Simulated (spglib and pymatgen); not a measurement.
## ScB2Ir3: one structure

Here is the system:

```
ScB2Ir3
1.0
    5.42967     0.00000     0.00000
   -2.71483     4.70223     0.00000
    0.00000     0.00000     3.04401
Sc B Ir
1 2 3
Direct
  0.00000   0.00000   0.50000
  0.33333   0.66667   0.50000
  0.66667   0.33333   0.50000
  0.00000   0.50000   0.00000
  0.50000   0.00000   0.00000
  0.50000   0.50000   0.00000
```

Problem. Reduce this cell to its standard setting and name the space group.

Solution. Hexagonal, point group 6/mmm, Pearson symbol hP6; the primitive cell holds 6 atoms. Sites, in one of the equivalent choices of origin:

Space group P6/mmm (No. 191); a = b = 5.4297 Å, c = 3.0440 Å, α = β = 90.00°, γ = 120.00°

```
atom  site  symmetry       x       y       z
----  ----  --------  ------  ------  ------
Sc      1b     6/mmm  0.0000  0.0000  0.5000
B       2d      -6m2  0.3333  0.6667  0.5000
Ir      3f       mmm  0.0000  0.5000  0.0000
```

The structure is the DFT-relaxed one (GGA, GGA+U or r2SCAN) of Materials Project entry mp-1077776. Worked out with spglib and pymatgen to 0.01 Å.
